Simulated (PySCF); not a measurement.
Gas-phase reaction: WO₂(OH)₂ + WCl₆ → Cl₂ + H₂ + 2 WO₂Cl₂

Energies from PySCF (xtb for GFN2), thermal terms from the rigid-rotor harmonic-oscillator model, ideal gas at 1 bar. † marks an energy on the PBE0/def2-TZVP geometry and frequencies; other levels use their own. MP2 freezes the core. All species are closed-shell singlets. B3LYP is the form with VWN-RPA correlation. W: scalar-relativistic def2 core potential, no spin-orbit coupling. No R ln 2 is added for the mirror-image form of WO₂(OH)₂. MP2 isn't extrapolated to the basis-set limit; its ΔH°(298 K) is 67.0 kJ in def2-SVP and 78.2 kJ in def2-TZVPP. The harmonic model lacks anharmonicity and excited electronic states, which grow with temperature; levels with a mode under 35 cm⁻¹ are left out. Soft modes under 120 cm⁻¹ make the harmonic entropy rough for WCl₆, WO₂Cl₂. Warning, point group unlike the PBE0 one: WO₂(OH)₂ (GFN2-xTB).

| level | ΔE electronic, kJ | ΔH°(298 K), kJ | ΔS°(298 K), J/K | ΔG°(2500 K), kJ |
|---|---|---|---|---|
| B3LYP/def2-TZVP† | 118 | 93 | 284 | -564 |
| GFN2-xTB | 423 | 401 | 260 | -184 |
| HF/def2-TZVP† | 100 | 75 | 284 | -583 |
| M06-2X/def2-TZVP† | 133 | 108 | 284 | -549 |
| MP2/def2-SVP† | 92 | 67 | 284 | -590 |
| PBE/def2-SVP | 191 | 167 | 282 | -485 |
| PBE0/def2-SVP† | 200 | 175 | 284 | -482 |
| ωB97X-V/def2-TZVP† | 129 | 104 | 284 | -553 |
ΔH° is lowest at MP2/def2-SVP† and highest at GFN2-xTB. No reference value is set beside these.
